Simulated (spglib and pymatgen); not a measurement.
## NdP₃H₆O₁₂: one structure

```cif
data_H6NdO12P3
_chemical_formula_sum 'Nd1 H6 P3 O12'
_space_group_name_H-M_alt 'P-6'
_space_group_IT_number 174
_space_group_name_Hall 'P -6'
_cell_length_a 6.79646
_cell_length_b 6.79646
_cell_length_c 6.08912
_cell_angle_alpha 90.000
_cell_angle_beta 90.000
_cell_angle_gamma 120.000
loop_
_atom_site_label
_atom_site_type_symbol
_atom_site_symmetry_multiplicity
_atom_site_Wyckoff_symbol
_atom_site_fract_x
_atom_site_fract_y
_atom_site_fract_z
_atom_site_occupancy
Nd1 Nd 1 a 0.00000 0.00000 0.00000 1
H1 H 6 l 0.51025 0.06726 0.12539 1
P1 P 3 k 0.26964 0.38595 0.50000 1
O1 O 3 k 0.09672 0.48317 0.50000 1
O2 O 6 l 0.24921 0.26632 0.28726 1
O3 O 3 j 0.41920 0.06450 0.00000 1
```

Compute the powder pattern for Fe Kα radiation (λ = 1.93735 Å).

Simulated powder pattern, Fe Kα, λ = 1.93735 Å (kinematic, ideal powder, no thermal factors, no anomalous dispersion; the 30 strongest lines at most, above 1 %, up to 2θ = 90°):

```
2θ (°)  d (Å)  I/Imax (%)                    hkl
------  -----  ----------  ---------------------
18.95   5.886          91             (1 0 -1 0)
26.46   4.232         100             (1 0 -1 1)
33.12   3.398         6.9             (1 1 -2 0)
37.10   3.045          17                 (0002)
38.11   2.967          56             (1 1 -2 1)
38.43   2.943          17             (2 0 -2 0)
41.98   2.704          11             (1 0 -1 2)
42.89   2.650          39             (2 0 -2 1)
50.58   2.268          13             (1 1 -2 2)
51.62   2.225          22  (2 1 -3 0)+(1 2 -3 0)
54.49   2.116          21             (2 0 -2 2)
55.24   2.090          20  (1 2 -3 1)+(2 1 -3 1)
59.17   1.962         8.7             (3 0 -3 0)
60.64   1.919          14             (1 0 -1 3)
62.49   1.867         8.9             (3 0 -3 1)
65.27   1.796          28  (2 1 -3 2)+(1 2 -3 2)
67.55   1.743         6.6             (1 1 -2 3)
70.87   1.671         5.8             (2 0 -2 3)
71.94   1.649         4.5             (3 0 -3 2)
72.58   1.637         5.0             (2 2 -4 1)
72.80   1.632         9.4  (3 1 -4 0)+(1 3 -4 0)
75.81   1.577          10  (1 3 -4 1)+(3 1 -4 1)
79.04   1.522         4.2                 (0004)
80.49   1.499         5.6  (1 2 -3 3)+(2 1 -3 3)
81.52   1.484         4.7             (2 2 -4 2)
82.18   1.474         3.7             (1 0 -1 4)
82.34   1.471         2.4             (4 0 -4 0)
84.64   1.439         6.0  (3 1 -4 2)+(1 3 -4 2)
85.26   1.430         4.8             (4 0 -4 1)
86.74   1.411         5.4             (3 0 -3 3)
```

Coordinates from mp-1191473 of the Materials Project (computed, not measured). Analysis: spglib and pymatgen, 0.01 Å.
